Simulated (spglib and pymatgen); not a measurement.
# LiMnPO₅: a form to analyse

Consider the following.

```
CELL_PARAMETERS angstrom
      5.17989     0.00000     0.00000
     -0.82253     5.21405     0.00000
     -2.08333    -2.35194     6.18583
ATOMIC_POSITIONS crystal
  Li 0.72885 0.35420 0.75895
  Li 0.27115 0.64580 0.24105
  Mn 0.00000 0.00000 0.00000
  Mn 0.00000 0.00000 0.50000
  P  0.32270 0.64630 0.75715
  P  0.67730 0.35370 0.24285
  O  0.88435 0.33110 0.11815
  O  0.11565 0.66890 0.88185
  O  0.74705 0.22120 0.41810
  O  0.25295 0.77880 0.58190
  O  0.68925 0.66090 0.34645
  O  0.31075 0.33910 0.65355
  O  0.37160 0.23430 0.08005
  O  0.62840 0.76570 0.91995
  O  0.89600 0.05260 0.73860
  O  0.10400 0.94740 0.26140
```

Q: Find the space group, the conventional cell and the occupied Wyckoff positions.

A: Triclinic, point group -1, Pearson symbol aP16; the primitive cell holds 16 atoms. Sites, in one of the equivalent choices of origin:

Space group P-1 (No. 2); a = 5.1799 Å, b = 5.2785 Å, c = 6.9380 Å, α = 106.74°, β = 107.47°, γ = 98.96°

```csv
atom,site,symmetry,x,y,z
Li,2i,1,0.2712,0.6458,0.2411
Mn,1a,-1,0.0000,0.0000,0.0000
Mn,1b,-1,0.0000,0.0000,0.5000
P,2i,1,0.6773,0.3537,0.2429
O,2i,1,0.8843,0.3311,0.1181
O,2i,1,0.7470,0.2212,0.4181
O,2i,1,0.3107,0.3391,0.6536
O,2i,1,0.3716,0.2343,0.0800
O,2i,1,0.1040,0.9474,0.2614
```

Structure: Materials Project mp-1180529, relaxed with DFT. By spglib and pymatgen, symprec 0.01 Å.
